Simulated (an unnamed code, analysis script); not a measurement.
Records of electronic-structure calculations.

**ZrMnP: energy against the total moment**

The structure is orthorhombic, space group Pnma (No. 62). The conventional cell has a = 6.448 Å, b = 3.631 Å, c = 7.588 Å, α = 90.00°, β = 90.00°, γ = 90.00°. Nearest to Zr lie 5 P at 2.67 to 2.75 Å and 5 Mn at 2.91 to 2.99 Å. Nearest to Mn lie 4 P at 2.40 to 2.51 Å and 2 Mn at 2.67 Å and 5 Zr at 2.91 to 2.99 Å. Nearest to P lie 4 Mn at 2.40 to 2.51 Å and 5 Zr at 2.67 to 2.75 Å. Farther neighbours are not listed.

- method: PBE, PAW set soft_2; collinear runs at fixed total moment and in a field on the spins (and 4 further levels or steps)
- program: the unnamed code and analysis script 1
- settings of one run: cutoff 420 eV, 5×9×5 k-mesh, Fermi-Dirac occupations, smearing width 0.05 eV
- notes: The program’s warnings: look outside group and minimisation memory short.
- state of the free run: ferromagnetic
- net moment of the free run: 7.91 μB
- lowest of the fixed moments tried: M = 7.994 μB, -1330 meV
- dM/dB between 0 and 300 T: 0.251 μB a cell per 1000 T

At this level the system is magnetic: the free run keeps 2.02 μB on the largest site. No other order was typed. Among the fixed moments, E(M) falls 1330 meV below the state without spin and is lowest near 7.994 μB on this grid.

Measured cost of this study's runs, whether or not they are used above (unnamed code, ZrMnP, 12 atoms, cutoff 420 eV), on shared hosts:

| run | level | k-mesh | hardware | runs | wall time |
| --- | --- | --- | --- | --- | --- |
| SCF | PBE, spin-polarised | 6×10×6 | 1 thread of Arm Neoverse V1 | 1 | 5.9 min |
| SCF, from a saved state | PBE, spin-polarised | 6×11×5 | 2 threads of Arm Neoverse V1 | 1 | 64 s |
| SCF | PBE | 5×9×5 | 1 thread of Arm Neoverse V1 | 2 | 39 s each |
| SCF | PBE, spin-polarised | 5×9×5 | 1 thread of Arm Neoverse V1 | 13 | 2.1 to 8.1 min each |

Each time is that of one step. Some steps read the files of earlier runs, which need not all be listed here.

[Hosts, paths, dates, database ids (printed as entryN), source tags and the programs' standing remarks are cut or masked in the printed files.]
